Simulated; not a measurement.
**Input and output of a self-consistent single point for LiCuO₂ (Cm, 8 atoms in the cell) (unnamed code)**

Level of theory: r2SCAN, default PAW files made with PBE (plane waves; the unnamed code).

Input as run:

Input for the unnamed code:
```yaml
# LiCuO2
crystal:
  lattice:
    - [5.02711500, -1.36776500, 0.00000000]
    - [5.02711500, 1.36776500, 0.00000000]
    - [-3.75857400, 0.00000000, 6.35988500]
  atoms:
    - { symbol: Li, position_ang: [3.01586868, 0.00000000, 0.70772800] }
    - { symbol: Li, position_ang: [-1.61608756, 0.00000000, 3.67862108] }
    - { symbol: Cu, position_ang: [5.91733631, -0.00000000, 4.68596327] }
    - { symbol: Cu, position_ang: [0.56604070, 0.00000000, 1.70572116] }
    - { symbol: O, position_ang: [6.70628164, -0.00000000, 1.18764492] }
    - { symbol: O, position_ang: [4.40862293, -0.00000000, 2.15084951] }
    - { symbol: O, position_ang: [1.96281061, -0.00000000, 4.07655909] }
    - { symbol: O, position_ang: [-0.24156232, 0.00000000, 5.18661342] }
basis:
  ecutwfc: 500.0 eV
kpoints:
  mp_grid:
    grid: [8, 8, 4]
hamiltonian:
  xc: r2scan
  pseudopotentials:
    kind: paw
scf:
  occupations:
    method: cold
    width: 0.272 eV
output:
  forces: true
  eigenvalues: true
  stress: true
```

Output, abridged:

```
WARN dft: RAYON_NUM_THREADS=1 ignored (pool sized by the plan → 1); use --threads N
basis.fft_grid_basis auto: the FFT boxes are laid along the combinations [[1, -1, 0], [0, 1, 0], [1, 0, 1]] of the cell's own vectors, 2.736, 5.210 and 6.628 Å …
Pseudopotentials: kind: paw
Pseudopotential: Li, paw, valence charge 3
Pseudopotential: Cu, paw, valence charge 19
Pseudopotential: O, paw, valence charge 6
Crystal: 8 atoms, lattice volume = 87.460 Å³
Basis set: ecut = 500 eV, 2197 PW (Γ), FFT grids on a1−a2, a2, a1+a3, exchange–correlation on 80×160×200 points (64 copies of the dense FFT grid, shifted against one another)
Bands: 42, of which v1, the nominal top of the filled ones, is band 34 counted from 1 (33 counted from 0)
Symmetry: 2 space group operations
Space group: Cm (ITA 8), of the structure as read, at distance tolerance 4.4e-5 Å
k-points: 78 of 256 (time reversal used)
PAW frozen core: Cu, regenerated for the run's functional
PAW frozen core: O, regenerated for the run's functional
Initial density: superposition of atomic densities (neutral atoms: chi_scale 0, normalization atom), corrected by the library's trained network
Initial wavefunctions: pseudopotential atomic-orbital guess
Eigensolver: davidson
Functional: x = r2scan, c = r2scan; τ floored in thin density (d = 2e-4 eV/Å³)
SCF iter   1: F=—  HF=-15946.168585 eV  |F-HF|=—  |Δ(HF+E_count)|=         —  Δρ=1.28e-2  dr2=9.29e-2  dr2_τ=2.20e-1  ethr=1.77e-3  ⟨swp⟩=5.4  Hψ=11942  notcnv=0
all-band conjugate gradients solve this SCF's bands
preconditioner: auto → Resta (q_TF=auto, 2.616 Å⁻¹)
SCF iter   2: F=—  HF=-15946.234023 eV  |F-HF|=—  |Δ(HF+E_count)|=   1.03e-1  S|Δr|=   1.70e-1  Δρ=7.19e-3  dr2=2.36e-2  dr2_τ=2.94e-3  ethr=1.37e-4  ⟨swp⟩=2.0  Hψ=6236  notcnv=0  defer=160
SCF iter   3: F=—  HF=-15946.238716 eV  |F-HF|=—  |Δ(HF+E_count)|=   9.16e-4  S|Δr|=   1.67e-2  Δρ=5.88e-3  dr2=2.06e-2  dr2_τ=1.39e-3  ethr=3.48e-5  ⟨swp⟩=2.0  Hψ=4612  notcnv=0  defer=160
SCF iter   4: F=—  HF=-15946.205491 eV  |F-HF|=—  |Δ(HF+E_count)|=   1.92e-3  S|Δr|=   1.43e-1  Δρ=2.72e-3  dr2=5.12e-3  dr2_τ=2.78e-4  ethr=3.03e-5  ⟨swp⟩=2.0  Hψ=4590  notcnv=0  defer=160
   [... lines left out ...]
SCF iter  20: F=—  HF=-15946.349719 eV  |F-HF|=—  |Δ(HF+E_count)|=   3.79e-6  S|Δr|=   1.97e-7  Δρ=6.08e-5  dr2=4.69e-6  dr2_τ=2.95e-7  ethr=1.92e-12  ⟨swp⟩=4.0  Hψ=9792  notcnv=0
SCF iter  21: F=—  HF=-15946.349718 eV  |F-HF|=—  |Δ(HF+E_count)|=   2.55e-7  S|Δr|=   1.27e-7  Δρ=5.96e-5  dr2=2.84e-6  dr2_τ=1.53e-7  ethr=1.92e-12  ⟨swp⟩=4.3  Hψ=8981  notcnv=0
SCF iter  22: F=—  HF=-15946.349718 eV  |F-HF|=—  |Δ(HF+E_count)|=   2.86e-7  S|Δr|=   2.36e-8  Δρ=2.66e-5  dr2=4.37e-7  dr2_τ=1.78e-8  ethr=1.92e-12  ⟨swp⟩=3.8  Hψ=8616  notcnv=0
SCF iter  23: F=—  HF=-15946.349718 eV  |F-HF|=—  |Δ(HF+E_count)|=   5.99e-8  S|Δr|=   1.75e-8  Δρ=1.24e-5  dr2=1.15e-7  dr2_τ=4.91e-9  ethr=1.92e-12  ⟨swp⟩=3.0  Hψ=7463  notcnv=0
SCF iter  24: F=-15946.349718 eV  HF=-15946.349718 eV  |F-HF|=1.01e-8  |Δ(HF+E_count)|=   6.14e-9  S|Δr|=   3.39e-9  Δρ=5.29e-6  dr2=2.33e-8  dr2_τ=5.36e-10  ethr=1.92e-12  ⟨swp⟩=7.2  Hψ=11913  notcnv=0
SCF 1 converged in 24 iterations: F = -15946.349718 eV  dr2 = 2.33e-8
SCF converged after 24 iterations
Stability not checked (fill_not_monotonic)
Free energy (F): -15946.349718 eV
F+E_penalty+E_count: -15946.349719 eV  (lagrangian_ev)
Harris-Foulkes:  -15946.349718 eV  (|F-HF|=1.01e-8)
Internal energy: -15946.349718 eV  (E = F + TS)
E sigma→0 (E₀):  -15946.349718 eV
Entropy (-TS):   0.000000 eV (0.000 meV/atom)
Fermi energy:    5.655462 eV
Smearing:        width narrowed from 0.2720 eV (input) to 0.0992 eV after iteration 15, whose occupations did not sum to the number of electrons (Fermi level …
Step filling:    the computed levels leave a gap of 0.6613 eV = 6.7 smearing widths
--- Per-component energies (eV) ---
  E_band       = -1425.868334
  E_kinetic    = 1335.065681
  E_local      = -13813.488635  (includes V_loc(G=0)·N_el)
  E_nonlocal   = 888.758955
  E_hartree    = 5962.926468
  E_xc         = -481.278293
  E_vxc        = -701.380877  (∫ρ·V_xc dr)
  E_paw        = -4011.343824  (= ΣΔE_a)
  E_vpaw       = -1108.183226  (= ΣTr[D̂ρ^β])
  E_aug_tail   = 0.004073  (compensation charges beyond the density's cutoff)
  E_vtau       = 47.492462  (kinetic-family band-sum trace: ∫τ·v_τ [+ j·A + Jᵃ·Aᵃ] dr)
  E_ewald      = -5826.264164
  E_core_change = -0.729980  (= ΣΔE_core)
  E_smearing   = 0.000000  (= −TS)
  E_closure    = 0.000000  (closes the sum)
  E_count      = -0.000001  (occupations off the electron count; not in F)
  Σ components = -15946.349718   (vs F -15946.349718, Δ=0.00e0)
--- Forces (eV/Å), atoms counted from 1 ---
  atom   1  Li    -0.11173179     0.00000000    -0.03073115
  atom   2  Li    -0.01629589     0.00000000    -0.00366821
  atom   3  Cu    -0.07808088     0.00000000    -0.07305881
   [... lines left out ...]
--- Stress (GPa, compression-positive) ---
       -5.428857      -0.000000       1.146999
       -0.000000      -8.665444       0.000000
        1.147111       0.000000      -3.341621
  P = ⅓ Tr σ = -5.8120 GPa (-58.120 kbar)
  The stress holds the Pulay correction. Without it, at fixed plane waves, as pw.x and ABINIT print it: P = -5.9016 GPa
--- Band table (eV; the first three rows and the last of 78) ---
  k-point 0: bands = ["-111.7152", "-111.5667", "-67.8411", "-67.8317", "-67.6810", "-67.6611", "-66.8037", "-66.6916", "-39.5991", "-39.2816", "-13.9730", "-13.6909", "-12.7783", "-12.6194", "-0.9410", "-0.6017", "-0.0847", "0.0436", "0.8552", [...]
  k-point 1: bands = ["-111.7152", "-111.5667", "-67.8411", "-67.8317", "-67.6810", "-67.6611", "-66.8037", "-66.6916", "-39.5991", "-39.2816", "-13.9528", "-13.7148", "-12.7785", "-12.6164", "-0.9137", "-0.6420", "-0.0867", "0.0456", "0.9344", [...]
  k-point 2: bands = ["-111.7152", "-111.5667", "-67.8411", "-67.8317", "-67.6810", "-67.6611", "-66.8037", "-66.6916", "-39.5991", "-39.2816", "-13.9276", "-13.7438", "-12.7788", "-12.6135", "-0.8758", "-0.6923", "-0.0887", "0.0474", "1.0669", [...]
  k-point 77: bands = ["-111.7152", "-111.5667", "-67.8411", "-67.8317", "-67.6810", "-67.6611", "-66.8037", "-66.6916", "-39.5991", "-39.2815", "-13.8631", "-13.6667", "-12.9174", "-12.6600", "-0.7392", "-0.4550", "-0.0586", "0.0623", "0.9133", [...]
```

The run converged in 24 iterations.

The starting cell comes from a database of computed structures (which also holds hypothetical and non-ambient phases and stackings), without a prior relaxation at this level. With a pressure of about -6 GPa the cell is away from its equilibrium volume at this level. The unnamed code's pressure includes its estimate of the finite-basis (Pulay) stress.

Cost on one core of a shared machine: roughly 2 min.
